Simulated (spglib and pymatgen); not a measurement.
Li$_{2}$SiSnS$_{4}$: a form to analyse

An unreduced description of a crystal follows.

```
Li2SiSnS4
1.0
    4.26282    -9.05059     1.23169
   -0.74517    -4.33049     4.74959
   -0.30445    -5.89448    -1.01469
Li S Si Sn
2 4 1 1
Cartesian
 -0.25478 -10.61160   4.09654
  2.24922 -12.97165   2.33759
  3.43359 -10.86396   2.75275
  3.41425 -14.21258   4.10401
  0.45083  -8.31919   3.58230
  2.30710  -6.70191   0.94067
  3.12863 -16.31692   3.83291
  1.36981  -9.62638   0.84227
```

Problem. Determine the space group and list the independent atoms.

Solution. Tetragonal, point group -42m, Pearson symbol tI16; the primitive cell holds 8 atoms. Sites, in one of the equivalent choices of origin:

Space group I-42m (No. 121); a = b = 6.470 Å, c = 7.729 Å, α = β = γ = 90.00°

```tsv
atom	site	symmetry	x	y	z
Li	4d	-4..	0.0000	0.5000	0.2500
Si	2b	-42m	0.0000	0.0000	0.5000
Sn	2a	-42m	0.0000	0.0000	0.0000
S	8i	..m	0.3080	0.3080	0.1583
```

Coordinates from mp-1021497 of the Materials Project (computed, not measured). (spglib and pymatgen; tolerance 0.01 Å.)
